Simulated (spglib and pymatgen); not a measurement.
A powder of Sr(MgSb)2 is trigonal.

Simulated powder pattern, Cu Kα, λ = 1.54184 Å (kinematic, ideal powder, no thermal factors, no anomalous dispersion; the 18 strongest lines at most, above 1 %, up to 2θ = 90°):

```csv
2θ (°),I/Imax (%)
22.66,11
24.52,100
31.58,53
38.06,52
40.93,34
44.75,11
45.80,19
50.26,14
52.14,7.5
57.12,13
61.02,16
61.40,13
63.46,10
64.74,13
68.77,8.8
70.72,13
76.46,6.0
88.77,8.4
```

**Question.** Assign Miller indices and find the cell.

**Answer.** Centring P, a = b = 4.7285 Å, c = 7.8488 Å, α = β = 90.00°, γ = 120.00°. Lines: 22.66° (0002), 24.52° (0 1 -1 1)+(1 0 -1 1), 31.58° (0 1 -1 2)+(1 0 -1 2), 38.06° (1 1 -2 0), 40.93° (1 0 -1 3)+(0 1 -1 3), 44.75° (1 1 -2 2), 45.80° (2 0 -2 1)+(0 2 -2 1), 50.26° (2 0 -2 2)+(0 2 -2 2), 52.14° (1 1 -2 3), 57.12° (0 2 -2 3)+(2 0 -2 3), 61.02° (1 2 -3 1)+(2 1 -3 1), 61.40° (1 1 -2 4), 63.46° (0 1 -1 5)+(1 0 -1 5), 64.74° (1 2 -3 2)+(2 1 -3 2), 68.77° (3 0 -3 0), 70.72° (2 1 -3 3)+(1 2 -3 3), 76.46° (2 0 -2 5)+(0 2 -2 5), 88.77° (1 2 -3 5)+(2 1 -3 5). The structure behind the pattern has space group P-3m1 (No. 164); the lines alone need not fix it.

Structure: Materials Project mp-9566, relaxed with DFT. Worked out with spglib and pymatgen to 0.01 Å.
